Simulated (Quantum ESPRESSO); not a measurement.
Quantum ESPRESSO run on MgTe (P6_3/mmc, 4 atoms in the cell): zone-centre phonon calculation.

Level of theory: LDA (PW92), PseudoDojo standard norm-conserving (LDA) pseudopotentials (plane waves; Quantum ESPRESSO).

```yaml
crystal:
  lattice:
    - [4.21429, 0.00000, 0.00000]
    - [-2.10715, 3.64968, 0.00000]
    - [0.00000, 0.00000, 6.86211]
  atoms:
    - { symbol: Mg, position: [0.00000, 0.00000, 0.50000] }
    - { symbol: Mg, position: [0.00000, 0.00000, 0.00000] }
    - { symbol: Te, position: [0.33333, 0.66667, 0.25000] }
    - { symbol: Te, position: [0.66667, 0.33333, 0.75000] }
```

Reference input (self-consistent single point, DFT, PBEsol, plane waves, PseudoDojo standard norm-conserving (PBESOL) pseudopotentials): ecutwfc = 85 Ry; occupations = fixed; potentials = {Mg: Mg.upf, Te: Te.upf}; K_POINTS = automatic 5 5 3 0 0 0; nbnd = 30; conv_thr = 1e-08 Ry. This run's input differs from it in these lines:

```diff
@@ -20,3 +20,3 @@
 &ELECTRONS
- conv_thr = 1e-8
+ conv_thr = 7.3e-06
 /
```

Its files differ too (potentials: PseudoDojo standard norm-conserving (LDA)).

Step 2 (ph.x):

```fortran
phonons at the zone centre
&INPUTPH
 prefix = 'run'
 outdir = './tmp/'
 tr2_ph = 1.0d-14
 fildyn = 'dyn.G'
 epsil = .true.
/
0.0 0.0 0.0
```

Step 3 (dynmat.x):

```fortran
&INPUT
 fildyn = 'dyn.G'
 asr = 'crystal'
/
```

Output (repeated stretches shortened):

Output of step 1:

```
     Self-consistent Calculation

     iteration #  1     ecut=    85.00 Ry     beta= 0.70

---- Real-time Memory Report at c_bands before calling an iterative solver
           129 MiB given to the printing process from OS
            98 MiB allocation reported by mallinfo(arena+hblkhd)
------------------

     Threshold (ethr) on eigenvalues was too large:
     Diagonalizing with lowered threshold

---- Real-time Memory Report at c_bands before calling an iterative solver
           147 MiB given to the printing process from OS
           109 MiB allocation reported by mallinfo(arena+hblkhd)
------------------

   [... lines left out ...]

---- Real-time Memory Report at c_bands before calling an iterative solver
           155 MiB given to the printing process from OS
           126 MiB allocation reported by mallinfo(arena+hblkhd)
------------------

     total energy              =    -655.60693538 Ry
     estimated scf accuracy    <       0.00001212 Ry

     iteration #  5     ecut=    85.00 Ry     beta= 0.70

---- Real-time Memory Report at c_bands before calling an iterative solver
           157 MiB given to the printing process from OS
           128 MiB allocation reported by mallinfo(arena+hblkhd)
------------------
     End of self-consistent calculation

     highest occupied, lowest unoccupied level (ev):     7.5663    8.7774

!    total energy              =    -655.60693909 Ry
     estimated scf accuracy    <       0.00000021 Ry

     convergence has been achieved in   5 iterations

     Forces acting on atoms (cartesian axes, Ry/au):

     atom    1 type  1   force =     0.00000000   -0.00000000    0.00000000
   [... zero for the other atoms too ...]

     Total force =     0.000000     Total SCF correction =     0.000000

          total   stress  (Ry/bohr**3)                   (kbar)     P=      -24.66
  -0.00016388   0.00000000  -0.00000000          -24.11        0.00       -0.00
   0.00000000  -0.00016388   0.00000000            0.00      -24.11        0.00
   0.00000000   0.00000000  -0.00017512            0.00        0.00      -25.76

   JOB DONE.
```

Output of step 2:

```
     Reading xml data from directory:

     ./tmp/run.save/

     G-vector sticks info
     --------------------
     sticks:   dense  smooth     PW     G-vecs:    dense   smooth      PW
     Sum        1495    1495    421                75515    75515   11153

     Reading collected, re-writing distributed wavefunctions in ./tmp/

     Number and degeneracy of irreps per q-point
       N         xq(1)         xq(2)         xq(3)   N irreps
       1   0.000000000   0.000000000   0.000000000       8
        1   2   1   1   1   2   2   2

     Calculation of q =    0.0000000   0.0000000   0.0000000

     phonons at the zone centre

     bravais-lattice index     =            4
     lattice parameter (alat)  =       7.9639  a.u.
     unit-cell volume          =     712.2521 (a.u.)^3
   [... lines left out ...]
     There are    8 irreducible representations

     Representation     1      1 modes -  To be done

     Representation     2      2 modes -  To be done

     Representation     3      1 modes -  To be done

     Representation     4      1 modes -  To be done

     Representation     5      1 modes -  To be done

     Representation     6      2 modes -  To be done

     Representation     7      2 modes -  To be done

     Representation     8      2 modes -  To be done

     Alpha used in Ewald sum =   2.8000
     Electric Fields Calculation

      iter #   1   av.it.:   7.4
      thresh= 1.000E-02 alpha_mix =  0.700 |ddv_scf|^2 =  2.682E-07

      iter #   2   av.it.:  14.9
      thresh= 5.179E-05 alpha_mix =  0.700 |ddv_scf|^2 =  4.382E-08

   [... 4 blocks of this kind left out ...]

      iter #   7   av.it.:  14.6
      thresh= 2.233E-08 alpha_mix =  0.700 |ddv_scf|^2 =  1.073E-15

     End of electric fields calculation
          Dielectric constant in cartesian axis

          (      11.108745306       0.000000000       0.000000000 )
          (       0.000000000      11.108745306      -0.000000000 )
          (       0.000000000      -0.000000000      10.853500338 )

          Effective charges (d Force / dE) in cartesian axis without acoustic sum rule applied (asr)

           atom    1  Mg    Mean Z*:        2.64937
      Ex  (        2.63166        0.00000        0.00000 )
      Ey  (        0.00000        2.63166        0.00000 )
      Ez  (       -0.00000        0.00000        2.68480 )
           atom    2  Mg    Mean Z*:        2.64937
      Ex  (        2.63166        0.00000       -0.00000 )
      Ey  (        0.00000        2.63166        0.00000 )
      Ez  (        0.00000       -0.00000        2.68480 )
           atom    3  Te    Mean Z*:       -2.97146
   [... lines left out ...]

     Mode symmetry, D_6h(6/mmm) point group:

     freq (   1-   1) =         19.0  [cm-1]   --> A_2u            I
     freq (   2-   3) =         24.4  [cm-1]   --> E_1u            I
     freq (   4-   5) =         88.0  [cm-1]   --> E_2g            R
     freq (   6-   6) =        112.6  [cm-1]   --> B_1g
     freq (   7-   8) =        136.8  [cm-1]   --> E_2u
     freq (   9-   9) =        143.8  [cm-1]   --> A_2u            I
     freq (  10-  11) =        171.8  [cm-1]   --> E_1u            I
     freq (  12-  12) =        296.5  [cm-1]   --> B_2u
   JOB DONE.
```

Output of step 3:

```
     diagonalizing the dynamical matrix ...

 q =      0.00000000     0.00000000     0.00000000
 **************************************************************************
     freq (    1) =      -0.000000 [THz] =      -0.000003 [cm-1]
 (  0.271108   0.000000     0.420120   0.000000     0.000000   0.000000   )
 (  0.271108   0.000000     0.420120   0.000000    -0.000000   0.000000   )
 (  0.271108   0.000000     0.420120   0.000000     0.000000   0.000000   )
 (  0.271108   0.000000     0.420120   0.000000     0.000000   0.000000   )
     freq (    2) =       0.000000 [THz] =       0.000001 [cm-1]
 (  0.000000   0.000000     0.000000   0.000000     0.500000   0.000000   )
 (  0.000000   0.000000     0.000000   0.000000     0.500000   0.000000   )
   [... lines left out ...]
 (  0.131674   0.000000     0.012952   0.000000     0.000000   0.000000   )
     freq (   12) =       8.889917 [THz] =     296.535725 [cm-1]
 (  0.000000   0.000000    -0.000000   0.000000    -0.707107   0.000000   )
 (  0.000000   0.000000    -0.000000   0.000000     0.707107   0.000000   )
 ( -0.000000   0.000000     0.000000   0.000000     0.000000   0.000000   )
 (  0.000000   0.000000     0.000000   0.000000     0.000000   0.000000   )
 **************************************************************************
```

The run converged in 5 iterations. 

Summary of the result:
- Free energy E − TS = -8919.9868 eV
- Top of the valence band (on the code's own zero) = 7.57 eV
- Gap on the k-point mesh = 1.21 eV
- Pressure = -2.47 GPa
- Zone-centre frequencies (cm⁻¹; negative means imaginary) = 0, 0, 0, 88, 88, 113, 137, 137, 141, 168, 168, 297
- ε∞ at this k-point mesh, which may be far from converged in small-gap cells (xx, yy, zz) = 11.1, 11.1, 10.9
- Born charges at this mesh (mean of the diagonal, e) = Mg 2.81, Mg 2.81, Te -2.81, Te -2.81

The starting cell comes from a database of computed structures (which also holds hypothetical and non-ambient phases and stackings), without a prior relaxation at this level. Spin-orbit coupling is off. The frequencies listed for the zone centre hold no LO-TO term.
